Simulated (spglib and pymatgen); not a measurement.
# TmAlFe: one structure

```yaml
crystal:
  lattice:
    - [8.68028, 0.00000, 0.00000]
    - [0.00000, 2.67463, 4.57017]
    - [0.00000, -2.67463, 4.57017]
  atoms:
    - { symbol: Tm, position: [0.30400, 0.33352, 0.33352] }
    - { symbol: Tm, position: [0.69600, 0.33352, 0.33352] }
    - { symbol: Tm, position: [0.17599, 0.66885, 0.66885] }
    - { symbol: Tm, position: [0.82401, 0.66885, 0.66885] }
    - { symbol: Al, position: [0.23663, 0.99547, 0.99547] }
    - { symbol: Al, position: [0.76337, 0.99547, 0.99547] }
    - { symbol: Al, position: [0.50000, 0.83394, 0.33976] }
    - { symbol: Al, position: [0.50000, 0.33976, 0.83394] }
    - { symbol: Fe, position: [0.50000, 0.83447, 0.83447] }
    - { symbol: Fe, position: [0.00000, 0.17929, 0.64389] }
    - { symbol: Fe, position: [0.00000, 0.64389, 0.17929] }
    - { symbol: Fe, position: [0.00000, 0.17298, 0.17298] }
```

Problem. Compute the reciprocal basis b1, b2, b3 (a_i·b_j = 2π δ_ij).

Solution. rows in 1/Å:
```
 0.7238   0.0000   0.0000
 0.0000   1.1746   0.6874
 0.0000  -1.1746   0.6874
```

Zone volume 1.169 Å⁻³.

Problem. How many irreducible k-points remain of a Γ-centred 4×8×8 mesh, with time reversal?

Solution. 63 of 256.

Structure: Materials Project mp-1216694, relaxed with DFT. By spglib and pymatgen, symprec 0.01 Å.
